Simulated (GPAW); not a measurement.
**Identify the compound from its spectrum**

Method: GPAW, LDA, RPA, without spin-orbit coupling, line width 0.15 eV (Lorentzian); metals get a typed carrier damping. The response is along the first axis of the cell.

(E (eV), Im ε): (0.00, 0.00), (0.25, 0.01), (0.50, 0.01), (0.75, 0.02), (1.00, 0.03), (1.25, 0.04), (1.50, 0.05), (1.75, 0.08), (2.00, 0.12), (2.25, 0.25), (2.50, 0.60), (2.75, 0.87), (3.00, 1.04), (3.25, 1.27), (3.50, 1.64), (3.75, 2.08), (4.00, 2.32), (4.25, 2.36), (4.50, 1.26), (4.75, 0.85), (5.00, 1.50), (5.25, 2.86), (5.50, 2.70), (5.75, 2.52), (6.00, 2.60), (6.25, 2.38), (6.50, 2.10), (6.75, 1.46), (7.00, 1.43), (7.25, 1.38), (7.50, 1.38), (7.75, 1.47), (8.00, 1.65), (8.25, 1.93), (8.50, 2.45), (8.75, 2.51), (9.00, 2.27), (9.25, 1.58), (9.50, 1.23), (9.75, 0.94), (10.00, 0.67), (10.25, 0.51), (10.50, 0.36), (10.75, 0.29), (11.00, 0.34), (11.25, 0.49), (11.50, 0.60), (11.75, 0.72), (12.00, 0.76), (12.25, 0.69), (12.50, 0.62), (12.75, 0.55), (13.00, 0.55), (13.25, 0.55), (13.50, 0.57), (13.75, 0.62), (14.00, 0.59), (14.25, 0.57), (14.50, 0.65), (14.75, 0.73), (15.00, 0.73), (15.25, 0.69), (15.50, 0.72), (15.75, 0.69), (16.00, 0.60)

Question: Which of these systems gave the spectrum?
A. K2S (Fm-3m)
B. KTaO3 (Pm-3m)
C. WS2 (P6_3/mmc)
D. KZnF3 (Pm-3m)

Answer: A. K2S (Fm-3m): ε∞ = 3.01 along the first axis, strongest peak along the first axis at 5.33 eV. The others: WS2 (P6_3/mmc), ε∞ = 12.65 along the first axis, strongest peak along the first axis at 3.34 eV; KTaO3 (Pm-3m), ε∞ = 4.96 along the first axis, strongest peak along the first axis at 5.03 eV; KZnF3 (Pm-3m), ε∞ = 2.31 along the first axis, strongest peak along the first axis at 12.96 eV.

Wall times in the study that this comes from, which may hold more runs than are used here (GPAW, LDA, cutoff 500 eV), on shared hosts:

| run | formula | atoms | k-mesh | local-field cutoff | hardware | runs | wall time |
| --- | --- | --- | --- | --- | --- | --- | --- |
| SCF | K2S | 3 | 5×5×5 | – | 1 thread of Arm Neoverse V1 | 1 | 7.6 s |
| states at fixed density | K2S | 3 | 16×16×16 | – | 1 thread of Arm Neoverse V1 | 1 | 11 min |
| dielectric function | K2S | 3 | 16×16×16 | 50 eV | 1 thread of Arm Neoverse V1 | 1 | 85 s |
| SCF | WS2 | 6 | 9×9×2 | – | 1 thread of Arm Neoverse V1 | 1 | 57 s |
| states at fixed density | WS2 | 6 | 12×12×3 | – | 1 thread of Arm Neoverse V1 | 1 | 7.6 min |
| dielectric function | WS2 | 6 | 12×12×3 | 50 eV | 1 thread of Arm Neoverse V1 | 1 | 73 s |
| SCF | KTaO3 | 5 | 6×6×6 | – | 1 thread of Arm Neoverse V2 | 5 | 13 to 15 s each |
| states at fixed density | KTaO3 | 5 | 8×8×8 | – | 1 thread of Arm Neoverse V2 | 5 | 53 to 64 s each |
| dielectric function | KTaO3 | 5 | 8×8×8 | 50 eV | 1 thread of Arm Neoverse V2 | 1 | 11 s |
| SCF | KZnF3 | 5 | 6×6×6 | – | 1 thread of Arm Neoverse V2 | 1 | 14 s |
| states at fixed density | KZnF3 | 5 | 8×8×8 | – | 1 thread of Arm Neoverse V2 | 1 | 59 s |
| dielectric function | KZnF3 | 5 | 8×8×8 | 50 eV | 1 thread of Arm Neoverse V2 | 1 | 9.9 s |
| states at fixed density | KZnF3 | 5 | 6×6×6 | – | 1 thread of Arm Neoverse V2 | 1 | 37 s |

Each time is that of one step. Some steps read the files of earlier runs, which need not all be listed here.
